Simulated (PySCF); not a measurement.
Gas-phase reaction: 4 Ag + 2 CCl4 ⇌ 4 AgCl + C2Cl4

Method: PySCF energies (xtb for GFN2) plus ideal-gas RRHO corrections (1 bar). † marks an energy on the PBE0/def2-TZVP geometry and frequencies; other levels use their own. MP2 and CCSD(T) freeze the core. Open shells (unrestricted): Ag (multiplicity 2); the rest are closed-shell singlets. GFN2 has no spin-polarisation term. Ag: scalar-relativistic def2 core potential, no spin-orbit coupling. MP2 isn't extrapolated to the basis-set limit. CCSD(T) isn't extrapolated to the basis-set limit.

| level | ΔH°(298 K), kJ |
|---|---|
| BLYP/def2-TZVP† | [?] |
| CCSD(T)/def2-TZVPP† | -559 |
| GFN2-xTB | -1043 |
| MP2/def2-SVP† | -553 |
| MP2/def2-TZVPP† | [?] |
| PBE/def2-TZVP† | -522 |
| PBE0/def2-SVP† | [?] |
| PBE0/def2-TZVP | -530 |
| LDA/def2-TZVP† | -544 |
| ωB97M-V/def2-TZVP† | -607 |
| ωB97X-V/def2-TZVP† | [?] |

What belongs in the gaps?


- BLYP/def2-TZVP†, ΔH°(298 K), kJ: -531
- MP2/def2-TZVPP†, ΔH°(298 K), kJ: -544
- PBE0/def2-SVP†, ΔH°(298 K), kJ: -552
- ωB97X-V/def2-TZVP†, ΔH°(298 K), kJ: -591
